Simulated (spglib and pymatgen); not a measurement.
**Sm$_{5}$Ge$_{3}$C: a form to analyse**

A powder of Sm5Ge3C is hexagonal.

Simulated powder pattern, Co Kα, λ = 1.79026 Å (kinematic, ideal powder, no thermal factors, no anomalous dispersion; the 18 strongest lines at most, above 1 %, up to 2θ = 90°):

| 2θ (°) | I/Imax (%) |
|---|---|
| 23.65 | 7.9 |
| 31.24 | 11 |
| 34.21 | 34 |
| 36.48 | 41 |
| 39.56 | 68 |
| 39.85 | 100 |
| 41.58 | 21 |
| 51.11 | 11 |
| 58.73 | 20 |
| 61.46 | 29 |
| 65.17 | 11 |
| 65.67 | 17 |
| 65.98 | 15 |
| 77.06 | 10 |
| 78.00 | 10 |
| 80.33 | 6.3 |
| 81.08 | 20 |
| 84.31 | 11 |

Task: What lattice and cell parameters give these lines?

Result: Centring P, a = b = 8.7361 Å, c = 6.6486 Å, α = β = 90.00°, γ = 120.00°. Lines: 23.65° (1 1 -2 0), 31.24° (0002), 34.21° (1 0 -1 2), 36.48° (2 1 -3 0), 39.56° (1 1 -2 2), 39.85° (2 1 -3 1), 41.58° (3 0 -3 0), 51.11° (2 2 -4 1), 58.73° (2 2 -4 2), 61.46° (2 1 -3 3), 65.17° (0004), 65.67° (4 1 -5 0), 65.98° (4 0 -4 2), 77.06° (2 1 -3 4), 78.00° (3 3 -6 1), 80.33° (3 0 -3 4), 81.08° (5 0 -5 2), 84.31° (3 3 -6 2). The structure behind the pattern has space group P6₃/mcm (No. 193); the lines alone need not fix it.

The structure is the DFT-relaxed one (GGA, GGA+U or r2SCAN) of Materials Project entry mp-1188536. Worked out with spglib and pymatgen to 0.01 Å.
